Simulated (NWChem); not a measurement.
C2H3ClN2Si; SMILES N#C/N=C\[SiH2]Cl

```xyz
9

N      0.8853     3.2325    -0.0228
C     -0.0095     2.4873    -0.0131
N     -1.1056     1.7283    -0.0025
C     -1.0331     0.4478    -0.0106
Si     0.5722    -0.5901    -0.0371
Cl    -0.0148    -2.5667    -0.0340
H     -2.0021    -0.0787    -0.0008
H      1.3307    -0.2862    -1.2786
H      1.3667    -0.2929     1.1832
```
Atoms are numbered in this order, from 1.

Program: NWChem. Pople sets run with spherical d functions. Geometry: optimised at PBE0/def2-SVP. Atomic charges in e: unrestrained fits to the electrostatic potential beside Mulliken populations; buried atoms are poorly determined by the fit.

For level B3LYP/def2-SVP:

| Item | Value |
|---|---|
| Mulliken N1 | 0.10 |
| Mulliken C2 | -0.19 |
| Mulliken N3 | -0.08 |
| ESP Si5 | 0.36 |
| Mulliken Si5 | 0.55 |

**Question.** What are these values for level Hartree-Fock/6-31G*?

**Answer.** The Mulliken N1 is -0.39, the Mulliken C2 comes out as 0.48 and the Mulliken N3 is -0.45. The ESP Si5 is 0.59. The Mulliken Si5 is 0.83.
